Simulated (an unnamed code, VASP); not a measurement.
# Sn2Ge in two plane-wave programs, part 2 of 2

One calculation is typed for both programs; each brings its own data sets. How far apart do they land? The cell is generated by rule, not measured, and may not be a known phase. The cell is taken from a series of runs on this material, whose earlier steps may have relaxed, scaled, displaced or heated it; both programs get it as it stands.

VASP 6.6.1 and the unnamed code.

So far. Step 2 (unnamed code: single point, LDA, pair 1): The run ends at a pressure of -0.64 GPa, with forces up to 0.98 eV/Å. Step 3 (VASP: single point, LDA, pair 1): The run ends at a pressure of -0.68 GPa, with forces up to 0.99 eV/Å.

The structure was built from a prototype and need not be the compound's stable phase.

### 5. The unnamed code: single point, LDA, pair 2

Level of this step: the unnamed code beside VASP: Kohn-Sham DFT, plane waves, LDA (unnamed code).

With cell and atoms fixed, the geometry can't cause a difference; cores, projectors, grids and the points listed under the comparison can.

The cell is taken from a series of runs on this material, whose earlier steps may have relaxed, scaled, displaced or heated it; both programs get it as it stands.

Contents of input.yaml:

```yaml
crystal:
  lattice:
    - [5.87551948, 5.87551948, 0.0]
    - [5.87551948, 0.0, 5.87551948]
    - [5.87551948, 0.0, -5.87551948]
  atoms:
    - { symbol: Ge, position: [0.0422233617, -0.0211116809, -0.0211116809] }
    - { symbol: Ge, position: [-0.0422233617, 0.5211116809, 0.5211116809] }
    - { symbol: Ge, position: [0.5422233617, 0.2288883191, 0.7288883191] }
    - { symbol: Ge, position: [0.4577766383, 0.7711116809, 0.2711116809] }
    - { symbol: Sn, position: [0.2171980864, 0.1721441038, 0.8914009568] }
    - { symbol: Sn, position: [0.2828019136, 0.5778558962, 0.3585990432] }
    - { symbol: Sn, position: [0.7171980864, 0.1414009568, 0.9221441038] }
    - { symbol: Sn, position: [0.7828019136, 0.6085990432, 0.3278558962] }
    - { symbol: Sn, position: [0.2171980864, 0.6106578099, 0.8914009568] }
    - { symbol: Sn, position: [0.2828019136, 0.1393421901, 0.3585990432] }
    - { symbol: Sn, position: [0.7171980864, 0.1414009568, 0.3606578099] }
    - { symbol: Sn, position: [0.7828019136, 0.6085990432, 0.8893421901] }
kpoints:
  mp_grid: { grid: [6, 6, 6] }
hamiltonian:
  xc: lda
scf:
  occupations: { method: methfessel_paxton, width: 0.2 }
output:
  forces: true
  stress: true
  eigenvalues: true
```

Started as:

```sh
$ dft run input.yaml --threads 8 --pin off --max-ram 14336MiB --backend cpu --events-out ev --progress --plain --runs-dir out
```

Numbers of over 12 decimals in the logs are rounded to 6 here.

Log:

```text
[...]
Crystal: 12 atoms, lattice volume = 405.666 Å³
Basis set: ecut = 420 eV, 7823 PW (Γ)
Bands: 101, of which v1, the nominal top of the filled ones, is band 84 counted from 1 (83 counted from 0)
Symmetry: 16 space group operations
[...]
k-points: 30 of 216
[...]
k-point 0: bands = [... 80 lower, 6.2259, 6.2259, 6.5086, 6.9799, 6.9799, 7.4159, 7.5731, 7.8479, ... 13 higher]
  k-point 1: bands = [... 80 lower, 6.1339, 6.2243, 6.4322, 6.7084, 6.7159, 7.3172, 7.4975, 7.8602, ... 13 higher]
  k-point 2: bands = [... 80 lower, 5.8542, 5.8620, 5.9677, 6.3306, 6.5410, 6.7939, 7.1785, 7.5389, ... 13 higher]
  k-point 29: bands = [... 80 lower, 5.4207, 5.4207, 6.2090, 6.2090, 6.2918, 6.2918, 7.0067, 7.0067, ... 13 higher]
[key lines of the parts left out:]
SCF converged after 7 iterations
Free energy (F): -63891.611502 eV
Fermi energy:    6.344598 eV
P = ⅓ Tr σ = -1.3627 GPa (-13.627 kbar)
```

Elapsed: 9.5 s, on 8 threads of Arm Neoverse V2, shared host; peak memory 2.3 GiB.

The run ends at a pressure of -1.36 GPa, with forces up to 1.3 eV/Å.

### 6. VASP: single point, LDA, pair 2

The same cell, functional (in two slightly different forms), mesh and smearing now go to VASP, with its own data sets.

Contents of INCAR:

```
SYSTEM = Sn2Ge
PREC = Accurate
ENCUT = 500
EDIFF = 1E-06
NELM = 120
ISMEAR = 1
SIGMA = 0.2
LREAL = .FALSE.
ALGO = Normal
GGA = PW92
NBANDS = 104
LORBIT = 11
LWAVE = .FALSE.
LCHARG = .FALSE.
ISIF = 2
LASPH = .TRUE.
GGA_COMPAT = .FALSE.
KPAR = 2
```

Contents of POSCAR:

```
Sn2Ge
1.0
    5.8755194800      5.8755194800      0.0000000000
    5.8755194800      0.0000000000      5.8755194800
    5.8755194800      0.0000000000     -5.8755194800
Ge Sn
4 8
Direct
    0.0422233616      0.9788883192      0.9788883192
    0.9577766382      0.5211116808      0.5211116808
    0.5422233616      0.2288883191      0.7288883192
    0.4577766382      0.7711116808      0.2711116808
    0.2171980863      0.1721441037      0.8914009568
    0.2828019135      0.5778558962      0.3585990432
    0.7171980863      0.1414009568      0.9221441038
    0.7828019135      0.6085990432      0.3278558962
    0.2171980863      0.6106578098      0.8914009568
    0.2828019135      0.1393421902      0.3585990432
    0.7171980863      0.1414009568      0.3606578098
    0.7828019135      0.6085990432      0.8893421902
```

Contents of KPOINTS:

```
Automatic mesh
0
Gamma
6 6 6
0 0 0
```

PAW data sets: Ge_d and Sn_d (LDA family, release 64).

Started as:

```sh
$ mpirun -np 2 vasp_std
```

Log:

```text
[banner, memory and clock lines left out]
running    2 mpi-ranks, on    1 nodes
[...]
[... a notice as in an earlier step ...]

 LDA part: xc-table for (Slater(with rela. corr.)+PW92), standard interpolation
 POSCAR, INCAR and KPOINTS ok, starting setup
[...]
entering main loop
       N       E                     dE             d eps       ncg     rms          rms(c)
DAV:   1     0.213067100029E+04    0.21307E+04   -0.76085E+04  7584   0.294E+03
DAV:   2     0.454522416539E+03   -0.16761E+04   -0.16153E+04  6240   0.907E+02
DAV:   3     0.185505855985E+01   -0.45267E+03   -0.43935E+03  6400   0.282E+02
DAV:   4    -0.479097437307E+02   -0.49765E+02   -0.48375E+02  7136   0.100E+02
[...]
DAV:  11    -0.490987615087E+02    0.25418E-04   -0.24331E-04  7920   0.104E-01    0.176E-02
DAV:  12    -0.490987625573E+02   -0.10486E-05   -0.51423E-05  6920   0.397E-02    0.807E-03
DAV:  13    -0.490987628066E+02   -0.24929E-06   -0.37682E-06  5216   0.879E-03
   1 F= -.49098763E+02 E0= -.49094273E+02  d E =-.134707E-01
```

From OUTCAR (step 6):

```text
  Total       -1.8523757     -6.9267383     -1.8523757      0.0000000      0.0000000     -0.0000000
  in kB       -7.3159522    -27.3571312     -7.3159522      0.0000000      0.0000000     -0.0000000
  external PRESSURE =     -13.9963452 kB  Pullay stress =       0.0000000 kB

 POSITION                                       TOTAL-FORCE (eV/Angst)
 -----------------------------------------------------------------------------------
     11.75104      0.24808      0.00000         0.000000      0.281163     -0.000000
     11.75104      5.62744      0.00000         0.000000     -0.281163     -0.000000
      8.81328      3.18584     -2.93776         0.000000      0.281163     -0.000000
      8.81328      2.68968      2.93776         0.000000     -0.281163     -0.000000
      7.52503      1.27615     -4.22601         0.719001     -0.749790      0.719001
      7.16377      1.66161      1.28825        -0.719001      0.749790     -0.719001
     10.46279      4.21391     -4.58727         0.719001     -0.749790     -0.719001
     10.10153      4.59937      1.64951        -0.719001      0.749790      0.719001
     10.10153      1.27615     -1.64951        -0.719001     -0.749790     -0.719001
      4.58727      1.66161     -1.28825         0.719001      0.749790      0.719001
      7.16377      4.21391     -1.28825        -0.719001     -0.749790      0.719001
     13.40055      4.59937     -1.64951         0.719001      0.749790     -0.719001
 -----------------------------------------------------------------------------------
    total drift:                                0.000006      0.000002     -0.000000

  FREE ENERGIE OF THE ION-ELECTRON SYSTEM (eV)
  ---------------------------------------------------
  free  energy   TOTEN  =       -49.0987628066 eV

  energy  without entropy=      -49.0852921064  energy(sigma->0) =      -49.09427257

[... 2 parts as in an earlier step ...]

[... 1 further part left out ...]
[key lines of the parts left out:]
E-fermi :   4.1188
```

The run ends at a pressure of -1.40 GPa, with forces up to 1.3 eV/Å.

### 7. Comparison

Both answers:

```tsv
quantity	unnamed code	VASP	difference
pressure (GPa)	-1.36	-1.40	+0.04
```

Forces on 8 of the 12 atoms, those with the largest forces and the largest differences (eV/Å; atoms numbered as in POSCAR):

```tsv
atom	unnamed code x, y, z	VASP x, y, z
Sn5	0.717, -0.746, 0.717	0.719, -0.750, 0.719
Sn6	-0.717, 0.746, -0.717	-0.719, 0.750, -0.719
Sn7	0.717, -0.746, -0.717	0.719, -0.750, -0.719
Sn8	-0.717, 0.746, 0.717	-0.719, 0.750, 0.719
Sn9	-0.717, -0.746, -0.717	-0.719, -0.750, -0.719
Sn10	0.717, 0.746, 0.717	0.719, 0.750, 0.719
Sn11	-0.717, -0.746, 0.717	-0.719, -0.750, 0.719
Sn12	0.717, 0.746, -0.717	0.719, 0.750, -0.719
```

The forces differ by 2.4 meV/Å r.m.s., which is 0.4 % of the r.m.s. force of 0.603 eV/Å (both taken over all components).

### 8. VASP: single point, LDA, pair 3

With cell and atoms fixed, the geometry can't cause a difference; cores, projectors, grids and the points listed under the comparison can.

INCAR is that of step 6.

Contents of POSCAR:

```
Sn2Ge
1.0
    5.8755194800      5.8755194800      0.0000000000
    5.8755194800      0.0000000000      5.8755194800
    5.8755194800      0.0000000000     -5.8755194800
Ge Sn
4 8
Direct
    0.0593766024      0.9703116988      0.9703116988
    0.9406233976      0.5296883012      0.5296883012
    0.5593766024      0.2203116988      0.7203116988
    0.4406233976      0.7796883012      0.2796883012
    0.2038723089      0.1912963960      0.8980638456
    0.2961276911      0.5587036040      0.3519361545
    0.7038723089      0.1480638456      0.9412963960
    0.7961276911      0.6019361544      0.3087036040
    0.2038723089      0.6048312952      0.8980638456
    0.2961276911      0.1451687048      0.3519361545
    0.7038723089      0.1480638456      0.3548312952
    0.7961276911      0.6019361544      0.8951687048
```

KPOINTS is that of step 6.

Started as:

```sh
$ mpirun -np 2 vasp_std
```

Log:

```text
[... set-up lines as in an earlier step ...]
 entering main loop
       N       E                     dE             d eps       ncg     rms          rms(c)
DAV:   1     0.213100596905E+04    0.21310E+04   -0.75748E+04  7488   0.292E+03
DAV:   2     0.451626256843E+03   -0.16794E+04   -0.16194E+04  6240   0.903E+02
DAV:   3     0.230428008923E+00   -0.45140E+03   -0.43797E+03  6408   0.281E+02
DAV:   4    -0.493438221685E+02   -0.49574E+02   -0.48415E+02  7128   0.998E+01
[...]
DAV:  12    -0.505072799268E+02    0.35572E-05   -0.41558E-05  6792   0.375E-02    0.811E-03
DAV:  13    -0.505072809548E+02   -0.10281E-05   -0.74965E-06  5176   0.916E-03    0.333E-03
DAV:  14    -0.505072808110E+02    0.14383E-06   -0.11706E-06  4048   0.580E-03
   1 F= -.50507281E+02 E0= -.50508089E+02  d E =0.242404E-02
```

Hardware: 2 MPI ranks of Intel Xeon Platinum 8259CL at 2.50GHz (Skylake/Cascade Lake), shared host.

From OUTCAR (step 8):

```text
  Total       -2.6019298    -12.6297142     -2.6019298      0.0000000     -0.0000000      0.0000000
  in kB      -10.2763136    -49.8810168    -10.2763136      0.0000000     -0.0000000      0.0000000
  external PRESSURE =     -23.4778814 kB  Pullay stress =       0.0000000 kB

 POSITION                                       TOTAL-FORCE (eV/Angst)
 -----------------------------------------------------------------------------------
     11.75104      0.34887      0.00000        -0.000000     -0.079531      0.000000
     11.75104      5.52665      0.00000        -0.000000      0.079531      0.000000
      8.81328      3.28663     -2.93776        -0.000000     -0.079531      0.000000
      8.81328      2.58889      2.93776        -0.000000      0.079531      0.000000
      7.59841      1.19786     -4.15263         0.718582     -0.727191      0.718582
      7.09039      1.73990      1.21487        -0.718582      0.727191     -0.718582
     10.53617      4.13562     -4.66065         0.718582     -0.727191     -0.718582
     10.02815      4.67766      1.72289        -0.718582      0.727191      0.718582
     10.02815      1.19786     -1.72289        -0.718582     -0.727191     -0.718582
      4.66065      1.73990     -1.21487         0.718582      0.727191      0.718582
      7.09039      4.13562     -1.21487        -0.718582     -0.727191      0.718582
     13.47393      4.67766     -1.72289         0.718582      0.727191     -0.718582
 -----------------------------------------------------------------------------------
    total drift:                               -0.000001     -0.000000      0.000001

  FREE ENERGIE OF THE ION-ELECTRON SYSTEM (eV)
  ---------------------------------------------------
  free  energy   TOTEN  =       -50.5072808110 eV

  energy  without entropy=      -50.5097048511  energy(sigma->0) =      -50.50808882

[... 2 parts as in an earlier step ...]

[... 1 further part left out ...]
[key lines of the parts left out:]
E-fermi :   4.1026
```

The run ends at a pressure of -2.35 GPa, with forces up to 1.2 eV/Å.

### 9. The unnamed code: single point, LDA, pair 3

The same cell, functional (in two slightly different forms), mesh and smearing now go to the unnamed code, which takes its cutoff from its data sets.

The cell is taken from a series of runs on this material, whose earlier steps may have relaxed, scaled, displaced or heated it; both programs get it as it stands.

Contents of input.yaml:

```yaml
crystal:
  lattice:
    - [5.87551948, 5.87551948, 0.0]
    - [5.87551948, 0.0, 5.87551948]
    - [5.87551948, 0.0, -5.87551948]
  atoms:
    - { symbol: Ge, position: [0.0593766024, -0.0296883012, -0.0296883012] }
    - { symbol: Ge, position: [-0.0593766024, 0.5296883012, 0.5296883012] }
    - { symbol: Ge, position: [0.5593766024, 0.2203116988, 0.7203116988] }
    - { symbol: Ge, position: [0.4406233976, 0.7796883012, 0.2796883012] }
    - { symbol: Sn, position: [0.2038723089, 0.1912963959, 0.8980638455] }
    - { symbol: Sn, position: [0.2961276911, 0.5587036041, 0.3519361545] }
    - { symbol: Sn, position: [0.7038723089, 0.1480638455, 0.9412963959] }
    - { symbol: Sn, position: [0.7961276911, 0.6019361545, 0.3087036041] }
    - { symbol: Sn, position: [0.2038723089, 0.6048312951, 0.8980638455] }
    - { symbol: Sn, position: [0.2961276911, 0.1451687049, 0.3519361545] }
    - { symbol: Sn, position: [0.7038723089, 0.1480638455, 0.3548312951] }
    - { symbol: Sn, position: [0.7961276911, 0.6019361545, 0.8951687049] }
kpoints:
  mp_grid: { grid: [6, 6, 6] }
hamiltonian:
  xc: lda
scf:
  occupations: { method: methfessel_paxton, width: 0.2 }
output:
  forces: true
  stress: true
  eigenvalues: true
```

Started as:

```sh
$ dft run input.yaml --threads 8 --pin off --max-ram 14336MiB --backend cpu --events-out ev --progress --plain --runs-dir out
```

Log:

```text
[...]
Crystal: 12 atoms, lattice volume = 405.666 Å³
Basis set: ecut = 420 eV, 7823 PW (Γ)
Bands: 101, of which v1, the nominal top of the filled ones, is band 84 counted from 1 (83 counted from 0)
Symmetry: 16 space group operations
[...]
k-points: 30 of 216
[...]
k-point 0: bands = [... 80 lower, 6.2306, 6.2306, 6.6613, 6.6741, 6.6741, 7.1104, 7.7657, 7.7776, ... 13 higher]
  k-point 1: bands = [... 80 lower, 6.1078, 6.1482, 6.2613, 6.4572, 6.8340, 7.3571, 7.3793, 7.7155, ... 13 higher]
  k-point 2: bands = [... 80 lower, 5.6687, 5.8895, 5.9810, 6.1583, 6.6271, 6.9283, 7.1680, 7.4394, ... 13 higher]
  k-point 29: bands = [... 80 lower, 5.4454, 5.4454, 6.0214, 6.0214, 6.1647, 6.1647, 6.8161, 6.8161, ... 13 higher]
[key lines of the parts left out:]
SCF converged after 7 iterations
Free energy (F): -63893.015315 eV
Fermi energy:    6.327648 eV
P = ⅓ Tr σ = -2.3072 GPa (-23.072 kbar)
```

Wall time 9.2 s (8 threads of Arm Neoverse V2, shared host); peak memory 2.3 GiB.

The run ends at a pressure of -2.31 GPa, with forces up to 1.2 eV/Å.

### 10. Side by side

Both answers:

```tsv
quantity	unnamed code	VASP	difference
pressure (GPa)	-2.31	-2.35	+0.04
```

Forces on 8 of the 12 atoms, those with the largest forces and the largest differences (eV/Å; atoms numbered as in POSCAR):

```tsv
atom	unnamed code x, y, z	VASP x, y, z
Sn5	0.716, -0.723, 0.716	0.719, -0.727, 0.719
Sn6	-0.716, 0.723, -0.716	-0.719, 0.727, -0.719
Sn7	0.716, -0.723, -0.716	0.719, -0.727, -0.719
Sn8	-0.716, 0.723, 0.716	-0.719, 0.727, 0.719
Sn9	-0.716, -0.723, -0.716	-0.719, -0.727, -0.719
Sn10	0.716, 0.723, 0.716	0.719, 0.727, 0.719
Sn11	-0.716, -0.723, 0.716	-0.719, -0.727, 0.719
Sn12	0.716, 0.723, -0.716	0.719, 0.727, -0.719
```

The forces differ by 2.4 meV/Å r.m.s., which is 0.4 % of the r.m.s. force of 0.590 eV/Å (both taken over all components).

### 11. What came out

```yaml
r_m_s_force_difference_single_point_lda_pair_1: 0.37 % of the r.m.s. force
r_m_s_force_difference_single_point_lda_pair_2: 0.41 % of the r.m.s. force
r_m_s_force_difference_single_point_lda_pair_3: 0.40 % of the r.m.s. force
```

What this shows: The r.m.s. force difference is 0.41 % of the r.m.s. force (single point, LDA, pair 2), within the 3 % picked in this series as the mark of a large difference. 1 further pair of this series is not shown here. Such differences can come from data sets, numerical settings and the points named under the comparisons, not from the functional's error against experiment.

[Lines on the potential files, build, host, timing and source positions are cut from VASP's logs without a mark.]

[Logs are printed without paths, hosts, clocks, repeated set-up lines and the standing remarks that a program may print on its own settings, such as how far it seeks lower states.]

[Hosts, paths, dates, database ids (printed as entryN), source tags and the programs' standing remarks are cut or masked in the printed files.]

[VASP runs that did not converge can be left out without a line of their own.]
